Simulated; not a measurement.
**Unnamed-code run on KLuS2 (P1, 4 atoms in the cell): self-consistent single point**

Method of the run: PBEsol, default PAW files made with PBE (plane waves; the unnamed code).

Input:

Input for the unnamed code:
```yaml
crystal:
  lattice:
    - [1.974500, 1.139978, 7.290333]
    - [-1.974500, 1.139978, 7.290333]
    - [0.000000, -2.279956, 7.290333]
  atoms:
    - { symbol: Lu, position: [0.498526, 0.504256, 0.500891] }
    - { symbol: K, position: [-0.001555, 0.002181, -0.003756] }
    - { symbol: S, position: [0.235313, 0.228279, 0.233654] }
    - { symbol: S, position: [0.767716, 0.765285, 0.769211] }
basis:
  ecutwfc: 420.0
kpoints:
  mp_grid: { grid: [7, 7, 7] }
hamiltonian:
  xc: pbesol
  pseudopotentials: { kind: paw }
scf:
  occupations: { method: cold, width: 0.272 }
output:
  forces: true
  eigenvalues: true
  stress: true
```

The program printed (abridged):

```
WARN dft: RAYON_NUM_THREADS=1 ignored (pool sized by the plan → 1); use --threads N
basis.fft_grid_basis auto: the FFT boxes are laid along the combinations [[1, 0, -1], [0, 1, -1], [0, 0, 1]] of the cell's own vectors, 3.949, 3.949 and 7.639 …
Pseudopotentials: kind: paw
Pseudopotential: Lu, paw, valence charge 25
Pseudopotential: K, paw, valence charge 9
Pseudopotential: S, paw, valence charge 6
Crystal: 4 atoms, lattice volume = 98.458 Å³
Basis set: ecut = 420 eV, 1975 PW (Γ), FFT grids on a1−a3, a2−a3, a3, exchange–correlation on 54×54×108 points (8 copies of the dense FFT grid, shifted against one another)
Bands: 28, of which v1, the nominal top of the filled ones, is band 23 counted from 1 (22 counted from 0)
Symmetry: 1 space group operations
Space group: P1 (ITA 1), of the structure as read, at distance tolerance 4.6e-5 Å
k-points: 172 of 343 (time reversal used)
PAW frozen core: Lu, regenerated for the run's functional, and the local potential with it
PAW frozen core: K, regenerated for the run's functional, and the local potential with it
PAW frozen core: S, regenerated for the run's functional, and the local potential with it
Initial density: superposition of atomic densities (neutral atoms: chi_scale 0, normalization atom), corrected by the library's trained network
Initial wavefunctions: pseudopotential atomic-orbital guess
Eigensolver: davidson
Functional: x = pbesol(κ = 0.804, μ = 0.12345679012345678), c = pbesol(β = 0.046)
SCF iter   1: F=—  HF=-17904.839880 eV  |F-HF|=—  |Δ(HF+E_count)|=         —  Δρ=4.61e-3  dr2=3.71e-2  ethr=1.77e-3  ⟨swp⟩=6.6  Hψ=23888  notcnv=0
all-band conjugate gradients solve this SCF's bands
preconditioner: auto → Resta (q_TF=auto, 2.403 Å⁻¹)
SCF iter   2: F=—  HF=-17904.829301 eV  |F-HF|=—  |Δ(HF+E_count)|=   1.06e-2  S|Δr|=   4.50e-8  Δρ=1.94e-3  dr2=6.01e-3  ethr=8.07e-5  ⟨swp⟩=2.0  Hψ=10532  notcnv=0  defer=31
SCF iter   3: F=—  HF=-17904.828179 eV  |F-HF|=—  |Δ(HF+E_count)|=   1.12e-3  S|Δr|=   1.08e-8  Δρ=5.93e-4  dr2=3.13e-4  ethr=1.31e-5  ⟨swp⟩=2.0  Hψ=7272  notcnv=0  defer=31
SCF iter   4: F=—  HF=-17904.828265 eV  |F-HF|=—  |Δ(HF+E_count)|=   8.58e-5  S|Δr|=  6.14e-10  Δρ=3.59e-4  dr2=1.13e-4  ethr=6.81e-7  ⟨swp⟩=3.0  Hψ=9874  notcnv=0  defer=31
SCF iter   5: F=—  HF=-17904.828199 eV  |F-HF|=—  |Δ(HF+E_count)|=   6.57e-5  S|Δr|=  1.51e-10  Δρ=1.27e-4  dr2=2.71e-5  ethr=2.47e-7  ⟨swp⟩=3.5  Hψ=11115  notcnv=0  defer=31
SCF iter   6: F=—  HF=-17904.828214 eV  |F-HF|=—  |Δ(HF+E_count)|=   1.53e-5  S|Δr|=  1.48e-10  Δρ=4.27e-5  dr2=3.13e-6  ethr=5.88e-8  ⟨swp⟩=2.0  Hψ=7188  notcnv=0  defer=31
SCF iter   7: F=—  HF=-17904.828218 eV  |F-HF|=—  |Δ(HF+E_count)|=   3.39e-6  S|Δr|=  6.38e-12  Δρ=1.13e-5  dr2=2.04e-7  ethr=6.81e-9  ⟨swp⟩=2.0  Hψ=7972  notcnv=0  defer=31
SCF iter   8: F=-17904.828218 eV  HF=-17904.828218 eV  |F-HF|=8.13e-9  |Δ(HF+E_count)|=   2.36e-7  S|Δr|=  2.11e-11  Δρ=3.60e-6  dr2=2.19e-8  ethr=2.17e-10  ⟨swp⟩=12.3  Hψ=35840  notcnv=0
SCF 1 converged in 8 iterations: F = -17904.828218 eV  dr2 = 2.19e-8
SCF converged after 8 iterations
Stability not checked (fill_not_monotonic)
Free energy (F): -17904.828218 eV
F+E_penalty+E_count: -17904.828218 eV  (lagrangian_ev)
Harris-Foulkes:  -17904.828218 eV  (|F-HF|=8.13e-9)
Internal energy: -17904.828218 eV  (E = F + TS)
E sigma→0 (E₀):  -17904.828218 eV
Fermi energy:    8.284701 eV
Step filling:    the computed levels leave a gap of 2.2305 eV = 8.2 smearing widths
--- Per-component energies (eV) ---
  E_band       = -192.709721
  E_kinetic    = 887.816048
  E_local      = -9593.068571  (includes V_loc(G=0)·N_el)
  E_nonlocal   = 652.082178
  E_hartree    = 4073.957128
  E_xc         = -544.301589
  E_vxc        = -598.678762  (∫ρ·V_xc dr)
  E_paw        = -9185.075730  (= ΣΔE_a)
  E_vpaw       = 311.220246  (= ΣTr[D̂ρ^β])
  E_aug_tail   = 0.000031  (compensation charges beyond the density's cutoff)
  E_ewald      = -4197.661663
  E_core_change = 1.423951  (= ΣΔE_core)
  E_smearing   = 0.000000  (= −TS)
  E_closure    = 0.000000  (closes the sum)
  E_count      = -0.000000  (occupations off the electron count; not in F)
  Σ components = -17904.828218   (vs F -17904.828218, Δ=0.00e0)
--- Forces (eV/Å), atoms counted from 1 ---
  atom   1  Lu     0.09349431    -0.02818414    -0.37947211
  atom   2  K      0.01989230    -0.01778016     0.12795200
  atom   3  S     -0.08849017     0.02167722     0.15377152
  atom   4  S     -0.02489815     0.02428784     0.09775404
  max |Σ_I F_I| component: 5.44e-6 eV/Å
--- Stress (GPa, compression-positive) ---
       -1.310811      -0.047731      -0.107697
       -0.047731      -1.319365      -0.006079
       -0.107697      -0.006079      -1.004304
  P = ⅓ Tr σ = -1.2115 GPa (-12.115 kbar)
  The stress holds the Pulay correction. Without it, at fixed plane waves, as pw.x and ABINIT print it: P = -1.2303 GPa
--- Band table (eV; the first three rows and the last of 172) ---
  k-point 0: bands = ["-47.9479", "-21.9954", "-18.7013", "-18.5894", "-18.5888", "-5.7773", "-5.4829", "-5.4828", "-4.8445", "-3.5609", "3.2566", "3.2570", "3.2707", "3.3006", "3.3198", "3.3200", "3.3520", "3.5680", "5.1728", "5.1805", "6.6504", [...]
  k-point 1: bands = ["-47.9473", "-21.9900", "-18.6960", "-18.6147", "-18.5949", "-5.7412", "-5.5790", "-5.4962", "-4.6476", "-3.6205", "3.2505", "3.2636", "3.2787", "3.2993", "3.3028", "3.3190", "3.3407", "3.8119", "4.9106", "5.2494", "6.0874", [...]
  k-point 2: bands = ["-47.9460", "-21.9779", "-18.6851", "-18.6709", "-18.6075", "-5.7561", "-5.6384", "-5.5261", "-4.2586", "-3.7267", "3.2434", "3.2759", "3.2770", "3.3023", "3.3116", "3.3176", "3.3227", "4.0915", "4.5689", "5.0501", "5.3798", [...]
  k-point 171: bands = ["-47.9449", "-21.9681", "-18.7182", "-18.6735", "-18.6169", "-5.8729", "-5.5536", "-5.5498", "-4.0317", "-3.7180", "3.2594", "3.2798", "3.2843", "3.3084", "3.3110", "3.3247", "3.3265", "3.5486", "4.4611", "5.2809", "5.3887", [...]
```

The run converged in 8 iterations.

The starting cell comes from a database of published, mostly measured structures (it also holds non-ambient and calculated ones), without a prior relaxation at this level. Its atoms were displaced at random from the sites of space group no. 166. Spin-orbit coupling is off. The unnamed code's pressure includes its estimate of the finite-basis (Pulay) stress.

Cost on one core of a shared machine: roughly 40 s.
